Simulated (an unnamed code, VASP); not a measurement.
# TaZnAu (TaZnAu in the AlB2 type): VASP beside the unnamed code, part 2 of 2

One calculation is typed for both programs; each brings its own data sets. How far apart do they land? The cell is generated by rule, not measured, and may not be a known phase. The cell is taken from a series of runs on this material, whose earlier steps may have relaxed, scaled, displaced or heated it; both programs get it as it stands.

VASP 6.6.1 and the unnamed code.

So far: Set-up; VASP: relaxation of cell and atoms, PBE, pair 1; the unnamed code: relaxation of cell and atoms, PBE, pair 1; Differences.

## Step 5: VASP: relaxation of cell and atoms, PBE, pair 2

Level of this step: PBE; plane waves and PAW (Ta_pv, Zn, Au); invented cell (VASP).

The relaxed volume is the usual yardstick between codes: in a stiff, nearly cubic crystal its relative difference is about their pressure difference at one cell divided by the bulk modulus.

The input, INCAR:

```
SYSTEM = TaZnAu
PREC = Accurate
ENCUT = 500
EDIFF = 1E-07
NELM = 120
ISMEAR = 1
SIGMA = 0.2
LREAL = .FALSE.
ALGO = Normal
GGA = PE
NBANDS = 23
LASPH = .TRUE.
LORBIT = 11
LWAVE = .FALSE.
LCHARG = .FALSE.
ISIF = 3
IBRION = 2
NSW = 80
EDIFFG = -0.005
GGA_COMPAT = .FALSE.
NELMIN = 4
KPAR = 2
```

The input, POSCAR:

```
TaZnAu
1.0
    4.4591810000      0.0000000000      0.0000000000
   -2.2295910000      3.8617640000      0.0000000000
    0.0000000000      0.0000000000      2.8884060000
Ta Zn Au
1 1 1
Direct
    0.0000000000      0.0000000000      0.0000000000
    0.3333334944      0.6666668393      0.5000000000
    0.6666668593      0.3333334196      0.5000000000
```

The input, KPOINTS:

```
Automatic mesh
0
Gamma
9 9 10
0 0 0
```

Potentials, in the order of the species: Ta_pv, Zn and Au (PBE family, release 64).

Run with:

```bash
mpirun -np 2 vasp_std
```

Numbers of over 12 decimals in the logs are rounded to 6 here.

The log of the run:

```text
[... set-up lines as in an earlier step ...]
 entering main loop
       N       E                     dE             d eps       ncg     rms          rms(c)
DAV:   1     0.243221230750E+03    0.24322E+03   -0.17151E+04  3320   0.178E+03
DAV:   2    -0.622978658955E+01   -0.24945E+03   -0.23942E+03  3571   0.404E+02
DAV:   3    -0.175850441793E+02   -0.11355E+02   -0.11143E+02  3984   0.875E+01
DAV:   4    -0.177350008477E+02   -0.14996E+00   -0.14985E+00  3648   0.980E+00
[...]
DAV:  13    -0.161371525472E+02    0.83763E-06   -0.51833E-06  4621   0.377E-02    0.387E-03
DAV:  14    -0.161371522723E+02    0.27495E-06   -0.29785E-07  3184   0.963E-03    0.564E-04
DAV:  15    -0.161371522522E+02    0.20127E-07   -0.42518E-08  1859   0.223E-03
   1 F= -.16137152E+02 E0= -.16136978E+02  d E =-.161372E+02
[... from here on, the cycles between the ionic steps are left out ...]
   2 F= -.16137139E+02 E0= -.16136980E+02  d E =0.129909E-04
   3 F= -.16137163E+02 E0= -.16136995E+02  d E =-.111326E-04
   4 F= -.16137163E+02 E0= -.16136995E+02  d E =-.111766E-04
   5 F= -.16137157E+02 E0= -.16136993E+02  d E =-.498912E-05
   6 F= -.16137163E+02 E0= -.16136995E+02  d E =-.110947E-04
   7 F= -.16137162E+02 E0= -.16136996E+02  d E =-.932425E-05
   8 F= -.16137163E+02 E0= -.16136996E+02  d E =-.109752E-04
   9 F= -.16137163E+02 E0= -.16136996E+02  d E =-.107988E-04
  10 F= -.16137163E+02 E0= -.16136996E+02  d E =-.108881E-04
  11 F= -.16137167E+02 E0= -.16137013E+02  d E =-.337904E-05
 trial-energy change:   -0.000003  1 .order   -0.000003   -0.000006   -0.000000
 step:   0.9149(harm=  0.9268)  dis= 0.00000  next Energy=   -16.137167 (dE=-0.338E-05)
 reached required accuracy - stopping structural energy minimisation
```

From OUTCAR (step 5):

```text
  Total        0.0006474      0.0006474     -0.0003764     -0.0000000     -0.0000000      0.0000000
  in kB        0.0208432      0.0208432     -0.0121171     -0.0000000     -0.0000000      0.0000000
  external PRESSURE =       0.0098564 kB  Pullay stress =       0.0000000 kB

 POSITION                                       TOTAL-FORCE (eV/Angst)
 -----------------------------------------------------------------------------------
      4.46101     -0.00000     -0.00000         0.000000     -0.000000      0.000000
     -0.00000      2.57557      1.44385         0.000000      0.000000      0.000000
      2.23051      1.28778      1.44385        -0.000000      0.000000      0.000000
 -----------------------------------------------------------------------------------
    total drift:                               -0.000203     -0.000176     -0.000000

  FREE ENERGIE OF THE ION-ELECTRON SYSTEM (eV)
  ---------------------------------------------------
  free  energy   TOTEN  =       -16.1371665193 eV

  energy  without entropy=      -16.1367045409  energy(sigma->0) =      -16.13701253

[... 2 parts as in an earlier step ...]

[... 2 further parts left out ...]
[key lines of the parts left out:]
E-fermi :   6.7693
```

## Step 6: unnamed code: relaxation of cell and atoms, PBE, pair 2

The same cell, functional, mesh and smearing now go to the unnamed code, which takes its cutoff from its data sets.

The cell is taken from a series of runs on this material, whose earlier steps may have relaxed, scaled, displaced or heated it; both programs get it as it stands.

The input, input.yaml:

```yaml
crystal:
  lattice:
    - [4.4591814071, 0.0, 0.0]
    - [-2.2295907035, 3.8617643787, 0.0]
    - [0.0, 0.0, 2.8884063818]
  atoms:
    - { symbol: Ta, position: [0.0, 0.0, 0.0] }
    - { symbol: Zn, position: [0.3333333333, 0.6666666667, 0.5] }
    - { symbol: Au, position: [0.6666666667, 0.3333333333, 0.5] }
kpoints:
  mp_grid: { grid: [9, 9, 10] }
hamiltonian:
  xc: pbe
  pseudopotentials: { kind: paw, paw: { folder: soft_1 } }
scf:
  occupations: { method: methfessel_paxton, width: 0.2 }
output:
  forces: true
  stress: true
  eigenvalues: true
relax:
  adjacent_minimum: "off"
  f_tol: 0.001
  max_steps: 60
  cell: { stress_tol: 0.01 }
```

Run with:

```bash
dft run input.yaml --threads 4 --pin off --max-ram 12288MiB --backend cpu --events-out ev --progress --plain --runs-dir out
```

The log of the run:

```text
[...]
Crystal: 3 atoms, lattice volume = 49.739 Å³
Basis set: ecut = 420 eV, 987 PW (Γ), exchange–correlation on 60×60×40 points (8 copies of the dense FFT grid, shifted against one another)
Bands: 27, of which v1, the nominal top of the filled ones, is band 22 counted from 1 (21 counted from 0)
Symmetry: 12 space group operations
[...]
k-points: 72 of 810 (time reversal used)
[...]
--- Relaxed structure (4 steps of the walk, 4 accepted, 1 SCFs on fresh bases) ---
[...]
cell:  # Å, volume = 49.7370 Å³
    - [4.458386, -2.8862181746214888e-11, 0]
    - [-2.229193, 3.861076, 0]
    - [0, 0, 2.889304]
  atoms:
    - { symbol: Ta, position: [0, 0, 0] }
    - { symbol: Zn, position: [0.333333, 0.666667, 0.5] }
    - { symbol: Au, position: [0.666667, 0.333333, 0.5] }
[key lines of the parts left out:]
SCF converged after 6 iterations
Free energy (F): -26403.494160 eV
Fermi energy:    17.697295 eV
P = ⅓ Tr σ = -0.0024 GPa (-0.024 kbar)
```

Run time: 14 s. Hardware: 4 threads of Intel Xeon Platinum 8488C (Sapphire Rapids), shared host; peak memory 0.58 GiB.

## Step 7: Side by side

What differs besides the data sets and the points named for the pairs above, as far as they apply: the data sets hold 44 valence electrons in the unnamed code (on its PAW soft_1 files) and 34 in VASP. Total energies have different zeros and are not compared.

The two programs side by side:

```
                                         quantity  unnamed  VASP  difference
                                      volume (Å³)   49.74  49.77     -0.06 %
edge a after relaxation, in the typed setting (Å)   4.458  4.461     -0.06 %
edge c after relaxation, in the typed setting (Å)   2.889  2.888     +0.06 %
```

## Step 8: VASP: zone-centre phonons, PBE

Second derivatives magnify differences that forces hide, and they need a tight electronic threshold.

The input, INCAR:

```
SYSTEM = TaZnAu
PREC = Accurate
ENCUT = 500
EDIFF = 1E-08
NELM = 120
ISMEAR = 1
SIGMA = 0.2
LREAL = .FALSE.
ALGO = Normal
GGA = PE
NBANDS = 23
LASPH = .TRUE.
LORBIT = 11
LWAVE = .FALSE.
LCHARG = .FALSE.
ISIF = 2
IBRION = 8
GGA_COMPAT = .FALSE.
KPAR = 2
```

The input, POSCAR:

```
TaZnAu
1.0
    4.4583861708      0.0000000000      0.0000000000
   -2.2291930854      3.8610756838      0.0000000000
    0.0000000000      0.0000000000      2.8893041196
Ta Zn Au
1 1 1
Direct
    0.0000000000      0.0000000000      0.0000000000
    0.3333333333      0.6666666667      0.5000000000
    0.6666666667      0.3333333333      0.5000000000
```

The input, KPOINTS:

```
Automatic mesh
0
Gamma
4 4 6
0 0 0
```

Run with:

```bash
mpirun -np 2 vasp_std
```

The log of the run:

```text
[... set-up lines as in an earlier step ...]
 entering main loop
       N       E                     dE             d eps       ncg     rms          rms(c)
DAV:   1     0.245647943059E+03    0.24565E+03   -0.17149E+04   736   0.178E+03
DAV:   2    -0.596121844237E+01   -0.25161E+03   -0.24071E+03   792   0.404E+02
DAV:   3    -0.176095170770E+02   -0.11648E+02   -0.11481E+02   904   0.893E+01
DAV:   4    -0.177616099137E+02   -0.15209E+00   -0.15190E+00   799   0.100E+01
[...]
DAV:  15    -0.161551766604E+02   -0.20250E-07   -0.81823E-09   445   0.994E-04    0.287E-04
DAV:  16    -0.161551766415E+02    0.18912E-07   -0.25333E-09   396   0.954E-04    0.694E-05
DAV:  17    -0.161551766374E+02    0.41418E-08   -0.57111E-10   410   0.473E-04
   1 F= -.16155177E+02 E0= -.16154998E+02  d E =-.536118E-03
 Linear response reoptimize wavefunctions to high precision
DAV:   1    -0.161551766385E+02   -0.10973E-08   -0.18128E-10   410   0.176E-04
DAV:   2    -0.161551766384E+02    0.16826E-10   -0.75130E-11   396   0.709E-05
 Linear response DOF=           6
 Linear response progress:
[...]
RMM:  12    -0.293408525085E+00   -0.87264E-07    0.27820E-08  3292   0.350E-05    0.189E-05
RMM:  13    -0.293408654048E+00   -0.12896E-06    0.15544E-08  3254   0.168E-05    0.963E-06
RMM:  14    -0.293408653972E+00    0.76241E-10    0.14474E-09  3212   0.555E-06    0.108E-05
 first order change of Fermi-energy   0.18643E-03
 force on displaced ion       3 direction 1 : -10.908   0.005   0.000
 Linear response progress:
  Degree of freedom:   6/  6
       N       E                     dE             d eps       ncg     rms          rms(c)
RMM:   1    -0.275708804461E+00   -0.27571E+00   -0.26084E-01  1621   0.285E+00
RMM:   2    -0.272655510896E+00    0.30533E-02   -0.16023E-02  1370   0.717E-01    0.144E-01
RMM:   3    -0.271987294005E+00    0.66822E-03   -0.82261E-04  1312   0.167E-01    0.783E-02
RMM:   4    -0.271871510643E+00    0.11578E-03   -0.11612E-03  1358   0.154E-01    0.215E-02
[...]
RMM:  13    -0.271763251424E+00   -0.31229E-07   -0.58859E-09  1416   0.954E-06    0.163E-06
RMM:  14    -0.271763282350E+00   -0.30926E-07   -0.65137E-09  1323   0.463E-06    0.602E-07
RMM:  15    -0.271763280126E+00    0.22240E-08   -0.22312E-09   999   0.174E-06    0.397E-07
 first order change of Fermi-energy   0.44052E-03
 force on displaced ion       3 direction 3 :   0.000   0.000  -2.040
 Linear response finished
```

OUTCAR, selected parts (step 8):

```text
  Total       -0.0965636     -0.0965636      0.3003202      0.0000000     -0.0000000     -0.0000000
  in kB       -3.1106055     -3.1106055      9.6742187      0.0000000     -0.0000000     -0.0000000
  external PRESSURE =       1.1510026 kB  Pullay stress =       0.0000000 kB

 POSITION                                       TOTAL-FORCE (eV/Angst)
 -----------------------------------------------------------------------------------
      0.00000      0.00000      0.00000        -0.000000      0.000000      0.000000
     -0.00000      2.57405      1.44465         0.000000      0.000000      0.000000
      2.22919      1.28703      1.44465        -0.000000     -0.000000      0.000000
 -----------------------------------------------------------------------------------
    total drift:                                0.000001     -0.000000     -0.000000

[... 2 further parts left out ...]
```

The k-mesh is coarse for a metal.

## Step 9: unnamed code: zone-centre phonons, PBE

The same cell, functional, mesh and smearing now go to the unnamed code, which takes its cutoff from its data sets.

The cell is taken from a series of runs on this material, whose earlier steps may have relaxed, scaled, displaced or heated it; both programs get it as it stands.

The input, input.yaml:

```yaml
crystal:
  lattice:
    - [4.4583861708, 0.0, 0.0]
    - [-2.2291930854, 3.8610756838, 0.0]
    - [0.0, 0.0, 2.8893041196]
  atoms:
    - { symbol: Ta, position: [0.0, 0.0, 0.0] }
    - { symbol: Zn, position: [0.3333333333, 0.6666666667, 0.5] }
    - { symbol: Au, position: [0.6666666667, 0.3333333333, 0.5] }
kpoints:
  mp_grid: { grid: [4, 4, 6] }
hamiltonian:
  xc: pbe
  pseudopotentials: { kind: paw, paw: { folder: soft_1 } }
scf:
  occupations: { method: methfessel_paxton, width: 0.2 }
output:
  eigenvalues: true
phonons:
  method: dfpt
  qmesh: [2, 2, 2]
  temperatures: { t_max: 1000, t_step: 50 }
  qpath:
    path:
      - [[0.0, 0.0, 0.0], [0.5, 0.0, 0.0], [0.33333333, 0.33333333, 0.0], [0.0, 0.0, 0.0], [0.0, 0.0, 0.5], [0.5, 0.0, 0.5], [0.33333333, 0.33333333, 0.5], [0.0, 0.0, 0.5]]
      - [[0.5, 0.0, 0.5], [0.5, 0.0, 0.0]]
      - [[0.33333333, 0.33333333, 0.5], [0.33333333, 0.33333333, 0.0]]
    npoints: 10
```

Run with:

```bash
dft run input.yaml --threads 4 --pin off --max-ram 12288MiB --backend cpu --events-out ev --progress --plain --runs-dir out
```

The log of the run:

```text
[...]
largest difference from the sums on the solved wave vectors: F 7.01e-2 eV, S 1.02e-4 and C_V 3.23e-5 eV/K
  zero-point energy: 0.069677 eV/cell   skipped modes (ω ≤ 0): 3   left out of the sums: 5.92e-5 of the cell's modes: C_V's classical limit lies that fraction below 3 k_B per atom; for a crystal, a wire or a layer, F and S can be off by more, and a phonons.interpolated_qmesh denser along its periods is the remedy for the sampling
[key lines of the parts left out:]
SCF converged after 12 iterations
Free energy (F): -26403.512790 eV
Fermi energy:    17.613175 eV
```

It took 24 s on 4 threads of Intel Xeon Platinum 8488C (Sapphire Rapids), shared host; peak memory 0.67 GiB.

## Step 10: Side by side

What differs besides the data sets and the points named for the pairs above, as far as they apply: VASP's run holds the zone centre alone; the data sets hold 44 valence electrons in the unnamed code (on its PAW soft_1 files) and 34 in VASP. Total energies have different zeros and are not compared.

Compared:

```
                  quantity  unnamed  VASP  difference
     optical mode 1 (cm⁻¹)    69.5   67.7     +2.69 %
     optical mode 2 (cm⁻¹)   101.5  100.7     +0.78 %
optical mode 3 to 4 (cm⁻¹)   125.4  125.1     +0.21 %
optical mode 5 to 6 (cm⁻¹)   219.3  219.3     +0.00 %
```

Modes are paired by rising frequency, not by their patterns, so a pair may set unlike modes beside each other; they are those without the splitting of longitudinal modes.

## Step 11: What came out

* difference in volume (relaxation of cell and atoms, PBE, pair 1): -0.067 %
* difference in volume (relaxation of cell and atoms, PBE, pair 2): -0.062 %
* r.m.s. difference of the optical zone-centre modes, each program's sorted by frequency (zone-centre phonons, PBE): 0.82 cm⁻¹
* difference in optical mode 1 (zone-centre phonons, PBE): +2.7 %

The difference in volume is -0.067 % (relaxation of cell and atoms, PBE, pair 1), within the 1.2 % picked in this series as the mark of a large difference, as far as the stopping tolerances let one tell. The data sets hold unlike numbers of valence electrons (44 in the unnamed code and 34 in VASP), so part of the differences may come from the potentials. Among the rows given in per cent, the largest difference of the zone-centre phonons, PBE pair is in optical mode 1, +2.7 %. 1 further pair of this series is not shown here. Such differences can come from data sets, numerical settings and the points named under the comparisons, not from the functional's error against experiment.

[Lines on the potential files, build, host, timing and source positions are cut from VASP's logs without a mark.]

[Logs are printed without paths, hosts, clocks, repeated set-up lines and the standing remarks that a program may print on its own settings, such as how far it seeks lower states.]

[Hosts, paths, dates, database ids (printed as entryN), source tags and the programs' standing remarks are cut or masked in the printed files.]

[VASP runs that did not converge can be left out without a line of their own.]
